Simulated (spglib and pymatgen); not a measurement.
## NdFeSb3: a form to analyse

The cell below is in an arbitrary setting: basis, origin, orientation and order of atoms are not standard.

```cif
data_Fe8Nd8Sb24
_chemical_formula_sum 'Fe8 Nd8 Sb24'
_space_group_name_H-M_alt 'P 1'
_space_group_IT_number 1
_cell_length_a 18.62706
_cell_length_b 12.72573
_cell_length_c 14.13272
_cell_angle_alpha 154.216
_cell_angle_beta 139.352
_cell_angle_gamma 46.907
loop_
_space_group_symop_operation_xyz
  'x, y, z'
loop_
_atom_site_label
_atom_site_type_symbol
_atom_site_fract_x
_atom_site_fract_y
_atom_site_fract_z
_atom_site_occupancy
Fe1 Fe 0.38750 0.66506 0.62145 1
Fe2 Fe 0.66470 0.94286 0.97565 1
Fe3 Fe 0.66470 0.24206 0.47565 1
Fe4 Fe 0.88750 0.94286 0.19845 1
Fe5 Fe 0.16470 0.66506 0.39865 1
Fe6 Fe 0.88750 0.24206 0.69845 1
Fe7 Fe 0.16470 0.36586 0.89865 1
Fe8 Fe 0.38750 0.36586 0.12145 1
Nd1 Nd 0.02610 0.85256 0.04855 1
Nd2 Nd 0.02610 0.75536 0.54855 1
Nd3 Nd 0.52610 0.85256 0.54855 1
Nd4 Nd 0.77610 0.27436 0.82385 1
Nd5 Nd 0.77610 0.38416 0.32385 1
Nd6 Nd 0.52610 0.75536 0.04855 1
Nd7 Nd 0.27610 0.33356 0.77325 1
Nd8 Nd 0.27610 0.22376 0.27325 1
Sb1 Sb 0.90250 0.31416 0.18785 1
Sb2 Sb 0.02610 0.58186 0.04855 1
Sb3 Sb 0.52610 0.27326 0.04855 1
Sb4 Sb 0.90250 0.81956 0.68785 1
Sb5 Sb 0.27610 0.75166 0.27985 1
Sb6 Sb 0.02610 0.02606 0.54855 1
Sb7 Sb 0.02610 0.33466 0.04855 1
Sb8 Sb 0.77610 0.78906 0.81725 1
Sb9 Sb 0.77610 0.85626 0.31725 1
Sb10 Sb 0.77610 0.25126 0.43825 1
Sb11 Sb 0.27610 0.97186 0.65885 1
Sb12 Sb 0.14970 0.29376 0.40925 1
Sb13 Sb 0.64970 0.31416 0.93505 1
Sb14 Sb 0.27610 0.81886 0.77985 1
Sb15 Sb 0.52610 0.02606 0.04855 1
Sb16 Sb 0.27610 0.35666 0.15885 1
Sb17 Sb 0.77610 0.63606 0.93825 1
Sb18 Sb 0.64970 0.81956 0.43505 1
Sb19 Sb 0.52610 0.58186 0.54855 1
Sb20 Sb 0.40250 0.29376 0.66205 1
Sb21 Sb 0.02610 0.27326 0.54855 1
Sb22 Sb 0.52610 0.33466 0.54855 1
Sb23 Sb 0.14970 0.78836 0.90925 1
Sb24 Sb 0.40250 0.78836 0.16205 1
```

Problem. Find the space group, the conventional cell and the occupied Wyckoff positions.

Solution. Orthorhombic, point group mmm, Pearson symbol oP40; the primitive cell holds 40 atoms. Sites, in one of the equivalent choices of origin:

Space group Pbcm (No. 57); a = 12.7257 Å, b = 6.1473 Å, c = 12.1340 Å, α = β = γ = 90.00°

| atom | site | symmetry | x | y | z |
|---|---|---|---|---|---|
| Nd | 4c | 2.. | 0.7014 | 0.2500 | 0.0000 |
| Nd | 4d | ..m | 0.3049 | 0.2247 | 0.2500 |
| Fe | 8e | 1 | 0.1004 | 0.4615 | 0.1386 |
| Sb | 4c | 2.. | 0.0279 | 0.7500 | 0.0000 |
| Sb | 4d | ..m | 0.2164 | 0.7313 | 0.2500 |
| Sb | 8e | 1 | 0.4973 | 0.4871 | 0.1236 |
| Sb | 4c | 2.. | 0.2193 | 0.2500 | 0.0000 |
| Sb | 4d | ..m | 0.0576 | 0.1103 | 0.2500 |

Coordinates from mp-1201926 of the Materials Project (computed, not measured). By spglib and pymatgen, symprec 0.01 Å.
